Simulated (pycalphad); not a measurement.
An equivalent pycalphad script:

```python
from pycalphad import Database, equilibrium, calculate, variables as v
import numpy as np
db = Database('COST507.tdb')
comps = ['ZN', 'SN', 'VA']
phases = ['BCT_A5', 'HCP_ZN', 'LIQUID']
eq = equilibrium(db, comps, phases, {v.X('SN'): 0.804, v.T: np.arange(900, 299, -25), v.P: 101325, v.N: 1}, output=['HM', 'SM'])
```

All values are pycalphad results on the COST 507 light-alloy database (1999) (1 atm), not direct measurements. The database dates from 1999; later assessments differ in places, in temperatures and in the compounds included. Amounts are mole fractions of atoms.

Results at three of the temperatures:

```
T = 875.00 K, P = 101325 Pa, N = 1 mol of atoms
G = -60937 J/mol, H = 25006 J/mol, S = 98.22 J/(mol K)  (SER reference)
chemical potentials (J/mol): Zn -57398, Sn -61800
phase             fraction      x(Zn)      x(Sn)
LIQUID              1.0000     0.1960     0.8040
```

```
T = 675.00 K, P = 101325 Pa, N = 1 mol of atoms
G = -41980 J/mol, H = 19474 J/mol, S = 91.04 J/(mol K)  (SER reference)
chemical potentials (J/mol): Zn -37944, Sn -42963
phase             fraction      x(Zn)      x(Sn)
LIQUID              1.0000     0.1960     0.8040
```

```
T = 600.00 K, P = 101325 Pa, N = 1 mol of atoms
G = -35271 J/mol, H = 17410 J/mol, S = 87.80 J/(mol K)  (SER reference)
chemical potentials (J/mol): Zn -31017, Sn -36308
phase             fraction      x(Zn)      x(Sn)
LIQUID              1.0000     0.1960     0.8040
```

Changes of the phase set, refined by bisection:

```tsv
T (°C)	phases above	phases below
232.0	LIQUID	HCP_ZN + LIQUID
198.6	HCP_ZN + LIQUID	BCT_A5 + HCP_ZN
```

HCP_ZN is hcp (Zn); BCT_A5 is bct (Sn).
